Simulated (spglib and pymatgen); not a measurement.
## CaCuGe in Pna2₁

Space group Pna2₁ (No. 33); a = 21.471 Å, b = 7.507 Å, c = 4.360 Å, α = β = γ = 90.00°

```
atom  site  symmetry       x       y       z
----  ----  --------  ------  ------  ------
Ca      4a         1  0.0015  0.7845  0.2643
Ca      4a         1  0.1662  0.7067  0.2617
Ca      4a         1  0.1671  0.2944  0.7599
Cu      4a         1  0.0969  0.0841  0.2505
Cu      4a         1  0.2354  0.0873  0.2545
Cu      4a         1  0.4369  0.0784  0.2547
Ge      4a         1  0.2704  0.4197  0.2542
Ge      4a         1  0.0698  0.4086  0.2555
Ge      4a         1  0.3982  0.4153  0.2548
```

Question: List all atoms of the conventional cell.

Answer: 36 atoms, in fractional coordinates:

| atom | x | y | z |
|---|---|---|---|
| Ca | 0.0015 | 0.7845 | 0.2643 |
| Ca | 0.4985 | 0.2845 | 0.7643 |
| Ca | 0.5015 | 0.7155 | 0.2643 |
| Ca | 0.9985 | 0.2155 | 0.7643 |
| Ca | 0.1662 | 0.7067 | 0.2617 |
| Ca | 0.3338 | 0.2067 | 0.7617 |
| Ca | 0.6662 | 0.7933 | 0.2617 |
| Ca | 0.8338 | 0.2933 | 0.7617 |
| Ca | 0.1671 | 0.2944 | 0.7599 |
| Ca | 0.3329 | 0.7944 | 0.2599 |
| Ca | 0.6671 | 0.2056 | 0.7599 |
| Ca | 0.8329 | 0.7056 | 0.2599 |
| Cu | 0.0969 | 0.0841 | 0.2505 |
| Cu | 0.4031 | 0.5841 | 0.7505 |
| Cu | 0.5969 | 0.4159 | 0.2505 |
| Cu | 0.9031 | 0.9159 | 0.7505 |
| Cu | 0.2354 | 0.0873 | 0.2545 |
| Cu | 0.2646 | 0.5873 | 0.7545 |
| Cu | 0.7354 | 0.4127 | 0.2545 |
| Cu | 0.7646 | 0.9127 | 0.7545 |
| Cu | 0.0631 | 0.5784 | 0.7547 |
| Cu | 0.4369 | 0.0784 | 0.2547 |
| Cu | 0.5631 | 0.9216 | 0.7547 |
| Cu | 0.9369 | 0.4216 | 0.2547 |
| Ge | 0.2296 | 0.9197 | 0.7542 |
| Ge | 0.2704 | 0.4197 | 0.2542 |
| Ge | 0.7296 | 0.5803 | 0.7542 |
| Ge | 0.7704 | 0.0803 | 0.2542 |
| Ge | 0.0698 | 0.4086 | 0.2555 |
| Ge | 0.4302 | 0.9086 | 0.7555 |
| Ge | 0.5698 | 0.0914 | 0.2555 |
| Ge | 0.9302 | 0.5914 | 0.7555 |
| Ge | 0.1018 | 0.9153 | 0.7548 |
| Ge | 0.3982 | 0.4153 | 0.2548 |
| Ge | 0.6018 | 0.5847 | 0.7548 |
| Ge | 0.8982 | 0.0847 | 0.2548 |

Structure: Materials Project mp-1197254, relaxed with DFT. Analysis: spglib and pymatgen, 0.01 Å.
